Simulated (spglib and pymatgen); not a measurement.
Simulated powder pattern, Co Kα, λ = 1.79026 Å (kinematic, ideal powder, no thermal factors, no anomalous dispersion; the 14 strongest lines at most, above 1 %, up to 2θ = 90°):

```
2θ (°)  I/Imax (%)
------  ----------
25.67          3.5
36.62          3.1
45.26          100
52.76           49
59.57          1.7
65.94          1.3
77.86           33
```

Q: Which structure gives this pattern?
(A) SnTe, Fm-3m (No. 225), a = b = c = 6.3716 Å, α = β = γ = 90.00°
(B) Sn3Pt2, P6₃/mmc (No. 194), a = b = 4.3738 Å, c = 13.0681 Å, α = β = 90.00°, γ = 120.00°
(C) SnPt3, Pm-3m (No. 221), a = b = c = 4.0293 Å, α = β = γ = 90.00°
(D) SnSe, Fm-3m (No. 225), a = b = c = 6.0209 Å, α = β = γ = 90.00°

A: C, SnPt3, Pm-3m (No. 221), a = b = c = 4.0293 Å, α = β = γ = 90.00°

Other candidates: Sn3Pt2, DFT-relaxed, Materials Project mp-30846; SnTe, DFT-relaxed, Materials Project mp-1883; SnSe, DFT-relaxed, Materials Project mp-2693.

The structure is the DFT-relaxed one (GGA, GGA+U or r2SCAN) of Materials Project entry mp-20971. Worked out with spglib and pymatgen to 0.01 Å.
